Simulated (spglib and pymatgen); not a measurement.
Simulated powder pattern, Fe Kα, λ = 1.93735 Å (kinematic, ideal powder, no thermal factors, no anomalous dispersion; the 14 strongest lines at most, above 1 %, up to 2θ = 90°):

```tsv
2θ (°)	I/Imax (%)
23.28	100
25.01	23
26.08	42
29.73	28
34.42	17
40.08	10
44.71	30
44.92	16
47.09	11
54.71	33
55.45	16
60.77	11
73.62	9.8
82.36	9.6
```

Question: To which candidate does the pattern belong?
A) TeO3, C2/m (No. 12), a = 5.1692 Å, b = 8.9484 Å, c = 5.0737 Å, α = γ = 90.00°, β = 108.83°
B) CdTe, F-43m (No. 216), a = b = c = 6.5642 Å, α = β = γ = 90.00°
C) TeO2, P4₃2₁2 (No. 96), a = b = 4.8259 Å, c = 7.6541 Å, α = β = γ = 90.00°
D) MgTe, P6₃mc (No. 186), a = b = 4.5902 Å, c = 7.4378 Å, α = β = 90.00°, γ = 120.00°

Answer: A, TeO3, C2/m (No. 12), a = 5.1692 Å, b = 8.9484 Å, c = 5.0737 Å, α = γ = 90.00°, β = 108.83°

Other candidates: TeO2, DFT-relaxed, Materials Project mp-2739; CdTe, DFT-relaxed, Materials Project mp-406; MgTe, DFT-relaxed, Materials Project mp-1039.

The structure is the DFT-relaxed one (GGA, GGA+U or r2SCAN) of Materials Project entry mp-1101301. By spglib and pymatgen, symprec 0.01 Å.
